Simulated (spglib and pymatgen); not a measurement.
**K2ZnI4: a form to analyse**

Space group P2₁/m (No. 11); a = 7.8400 Å, b = 8.2181 Å, c = 9.6842 Å, α = 90.00°, β = 108.29°, γ = 90.00°

```csv
atom,site,symmetry,x,y,z
K,2e,m,0.2158,0.2500,0.5518
K,2e,m,0.2610,0.2500,0.0668
Zn,2e,m,0.2214,0.7500,0.2999
I,2e,m,0.5977,0.2500,0.4233
I,4f,1,0.0029,0.0008,0.2401
I,2e,m,0.4196,0.7500,0.1274
```

Q: With the formal charges K +1, Zn +2, I -1, give the electrostatic site potentials and the Ewald energy per formula unit.

A: Ewald energy -37.16 eV per K2ZnI4 (-3586 kJ/mol). Potentials: K (2e at 0.216, 0.250, 0.552) -6.19 V, K (2e at 0.261, 0.250, 0.067) -7.30 V, Zn (2e) -14.25 V, I (2e at 0.598, 0.250, 0.423) 8.44 V, I (4f) 8.13 V, I (2e at 0.420, 0.750, 0.127) 7.64 V (zero of potential: the cell average). This is the point-charge term alone, without repulsion, polarisation or covalency.

Structure: Materials Project mp-1211403, relaxed with DFT. Worked out with spglib and pymatgen to 0.01 Å.
